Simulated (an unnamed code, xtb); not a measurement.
Final energies of Al(Me)2(NH3), multiplicity 2 in kcal/mol relative to the start "all coordinates scaled by 0.88", each level at its own relaxed geometry (xtb for GFN2-xTB, else the unnamed code in def2-TZVP; the unnamed code runs unrestricted). A star marks a level that ends at another structure (bonds, symmetry or shape) than PBE0. An optimiser finds the nearest stationary point, so a lower structure may exist.

GFN2-xTB has no spin polarisation.

The structure taken as zero, at PBE0/def2-TZVP:

```xyz
13

Al     0.5430    -0.0108     0.6730
C      1.3631     1.0724    -0.7770
H      2.2387     0.5973    -1.2313
H      1.6995     2.0412    -0.3935
H      0.6452     1.2853    -1.5807
C     -1.2469     0.5598     1.3204
H     -1.7346    -0.1839     1.9589
H     -1.9281     0.7818     0.4878
H     -1.1699     1.4763     1.9144
N     -0.0288    -1.6848    -0.4475
H     -0.6807    -1.4333    -1.1875
H     -0.4786    -2.3777     0.1418
H      0.7782    -2.1236    -0.8788
```
Charge 0, spin multiplicity 2.

```tsv
start	ends at PBE0 as	GFN2-xTB	PBE	PBE0
all coordinates scaled by 0.88	same bonds (Cs)	0.0	0.0	0.0
positions of Al1 and C2 exchanged	lost Al–C, Al–N, C–H, C–H …; formed Al–H, Al–H, Al–H, C–C … (bonds: 1 Al–C, 3 Al–H, 1 C–C, 3 C–H, 1 C–N, 3 H–N) (Cs)	6.7*	68.9	?
```

Q: Estimate the withheld PBE0 energies.

A: 
- positions of Al1 and C2 exchanged, PBE0: 69.7

* positions of Al1 and C2 exchanged, GFN2-xTB: lost Al–C, Al–N, C–H, C–H …; formed Al–H, Al–H, Al–H, C–C … (bonds: 1 Al–C, 3 Al–H, 1 C–C, 3 C–H, 1 C–N, 3 H–N) (C1); against PBE0: Al–H 1.55/1.61/1.65 against 1.61/1.68 Å; sorted bond angles differing by up to 16°; H–Al–C–N torsions 44/61/171° against 0/114°, perhaps another electronic state.
